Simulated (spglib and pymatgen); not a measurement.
Simulated powder pattern, Co Kα, λ = 1.79026 Å (kinematic, ideal powder, no thermal factors, no anomalous dispersion; the 14 strongest lines at most, above 1 %, up to 2θ = 90°):

```
2θ (°)  I/Imax (%)
------  ----------
26.90          100
44.65           94
52.90           47
64.99           15
71.67           19
82.29           32
88.51           15
```

**Question.** Which structure gives this pattern?
A) CdO, Fm-3m (No. 225), a = b = c = 4.7220 Å, α = β = γ = 90.00°
B) LiCd, Fd-3m, origin choice 1 (No. 227), a = b = c = 6.6648 Å, α = β = γ = 90.00°
C) Li2S, Fm-3m (No. 225), a = b = c = 5.6703 Å, α = β = γ = 90.00°
D) LiH, Fm-3m (No. 225), a = b = c = 4.0172 Å, α = β = γ = 90.00°

**Answer.** B, LiCd, Fd-3m, origin choice 1 (No. 227), a = b = c = 6.6648 Å, α = β = γ = 90.00°

Other candidates: CdO, DFT-relaxed, Materials Project mp-1132; Li2S, DFT-relaxed, Materials Project mp-1153; LiH, DFT-relaxed, Materials Project mp-23703.

Coordinates from mp-1437 of the Materials Project (computed, not measured). Worked out with spglib and pymatgen to 0.01 Å.
